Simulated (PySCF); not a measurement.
Gas-phase reaction: MoF6 + 2 O = MoOF4 + F2O

Computed with PySCF (xtb for GFN2) and rigid-rotor harmonic-oscillator thermochemistry at 1 bar. † marks an energy on the PBE0/def2-TZVP geometry and frequencies; other levels use their own. MP2 freezes the core. Open shells (unrestricted): O (multiplicity 3, electronic degeneracy 9); the rest are closed-shell singlets. GFN2 has no spin-polarisation term. Spin-orbit splitting is ignored; it lowers the true energy and changes the entropy of O. B3LYP is the form with VWN-RPA correlation. Mo: scalar-relativistic def2 core potential, no spin-orbit coupling. MP2 isn't extrapolated to the basis-set limit; its ΔH°(298 K) is -208.0 kJ in def2-SVP and -257.5 kJ in def2-TZVPP. The harmonic model lacks anharmonicity and excited electronic states, which grow with temperature; levels with a mode under 35 cm⁻¹ are left out. Soft modes under 120 cm⁻¹ make the harmonic entropy rough for MoF6, MoOF4.

ΔH° and ΔS° at 298 K: B3LYP/def2-TZVP† -201 kJ, -92 J/K; GFN2-xTB -733 kJ, -79 J/K; M06-2X/def2-TZVP† -216 kJ, -92 J/K; MP2/def2-TZVPP† -258 kJ, -92 J/K; PBE0/def2-SVP† -181 kJ, -92 J/K; LDA/def2-TZVP† -421 kJ, -92 J/K.

Question: With the heat capacities included, give log10 K (1 bar) at 800, 1000, 1400, 1800, 2000 K from B3LYP/def2-TZVP†, GFN2-xTB, M06-2X/def2-TZVP†, MP2/def2-TZVPP†, PBE0/def2-SVP†, LDA/def2-TZVP†.

Answer: 
```tsv
T (K)	B3LYP/def2-TZVP†	GFN2-xTB	M06-2X/def2-TZVP†	MP2/def2-TZVPP†	PBE0/def2-SVP†	LDA/def2-TZVP†
800	8.0	43.5	8.9	11.7	6.7	22.3
1000	5.2	33.8	6.0	8.2	4.2	16.7
1400	2.0	22.7	2.6	4.1	1.3	10.2
1800	0.2	16.5	0.7	1.9	-0.3	6.6
2000	-0.4	14.3	0.0	1.1	-0.9	5.3
```
